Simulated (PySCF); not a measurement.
C3H7O (SMILES [CH2]CCO), doublet, geometry from GFN2-xTB. Base run: PySCF with PBE0/6-31G.

Here is a job for PySCF.
```python
from pyscf import gto, scf, dft

mol = gto.M(
    atom='''
C     1.913856   -0.120875   -0.140676
C     0.603811    0.524366   -0.000774
C    -0.561580   -0.507694   -0.001985
O    -1.808062    0.094403    0.220070
H     2.376110   -0.590935    0.705090
H     2.343177   -0.284789   -1.109610
H     0.537033    1.066283    0.946849
H     0.428143    1.224700   -0.822896
H    -0.553347   -1.059240   -0.952184
H    -0.423289   -1.216839    0.816171
H    -1.979858    0.730813   -0.483366
''',
    basis='6-31g',
    charge=0,
    spin=1,
    verbose=3,
)

mf = dft.UKS(mol)
mf.xc = 'pbe0'
mf.kernel()
mo_i, mo_e, stable_i, stable_e = mf.stability(internal=True, external=False, return_status=True, nroots=6, tol=1e-6)
print('internally stable:', stable_i, ' externally stable:', stable_e)
if not stable_i:
    umf = mf.copy()
    umf.scf_summary = {}
    umf.kernel(umf.make_rdm1(mo_i, mf.mo_occ))
```

The bond that is stretched is that between atoms 11 and 4. A test that says stable can miss a lower solution.

The base run was repeated with changes; each row names its change, and settings that it needs were set with it.

```json
[
 {"change": "base", "ΔE vs base (kcal/mol)": "0.000", "<S^2>": "0.754", "E after following the instability (Eh)": "-", "<S^2> there": "-", "stability test says": "internally stable (external not tested)"},
 {"change": "bond × 1.25", "ΔE vs base (kcal/mol)": "17.60", "<S^2>": "0.754", "E after following the instability (Eh)": "-", "<S^2> there": "-", "stability test says": "internally stable (external not tested)"},
 {"change": "bond × 1.5", "ΔE vs base (kcal/mol)": "47.78", "<S^2>": "0.754", "E after following the instability (Eh)": "-", "<S^2> there": "-", "stability test says": "internally stable (external not tested)"},
 {"change": "bond × 1.8", "ΔE vs base (kcal/mol)": "80.2", "<S^2>": "0.756", "E after following the instability (Eh)": "-193.26665", "<S^2> there": "1.13", "stability test says": "internal instability"},
 {"change": "bond × 2.2", "ΔE vs base (kcal/mol)": "91.6", "<S^2>": "1.555", "E after following the instability (Eh)": "-", "<S^2> there": "-", "stability test says": "internally stable (external not tested)"},
 {"change": "bond × 3.0", "ΔE vs base (kcal/mol)": "119.5", "<S^2>": "1.087", "E after following the instability (Eh)": "-193.23622", "<S^2> there": "1.69", "stability test says": "internal instability"}
]
```

On stretching, the SCF can end on different states; <S^2> shows the spin contamination of each.
